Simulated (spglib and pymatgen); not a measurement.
Simulated powder pattern, Cu Kα1, λ = 1.54056 Å (kinematic, ideal powder, no thermal factors, no anomalous dispersion; the 14 strongest lines at most, above 1 %, up to 2θ = 90°):

```tsv
2θ (°)	I/Imax (%)
29.50	16
29.72	14
33.91	100
34.53	82
34.72	69
38.30	11
39.37	17
42.37	96
46.83	12
49.93	25
55.20	24
55.46	19
61.22	19
72.34	16
```

**Question.** Pick the candidate that matches the pattern.
A) Nd3(GeRh)2, Pbcm (No. 57), a = 5.6834 Å, b = 8.0634 Å, c = 13.4851 Å, α = β = γ = 90.00°
B) Er4Ge6Rh7, Im-3m (No. 229), a = b = c = 8.3013 Å, α = β = γ = 90.00°
C) Sc4Ge6Rh7, Im-3m (No. 229), a = b = c = 8.1309 Å, α = β = γ = 90.00°
D) Nd2Ge5Rh3, Ibam (No. 72), a = 10.0960 Å, b = 12.0155 Å, c = 6.0513 Å, α = β = γ = 90.00°

**Answer.** D, Nd2Ge5Rh3, Ibam (No. 72), a = 10.0960 Å, b = 12.0155 Å, c = 6.0513 Å, α = β = γ = 90.00°

Other candidates: Sc4Ge6Rh7, DFT-relaxed, Materials Project mp-541558; Er4Ge6Rh7, DFT-relaxed, Materials Project mp-1106353; Nd3(GeRh)2, DFT-relaxed, Materials Project mp-1210029.

The structure is the DFT-relaxed one (GGA, GGA+U or r2SCAN) of Materials Project entry mp-18678. Analysis: spglib and pymatgen, 0.01 Å.
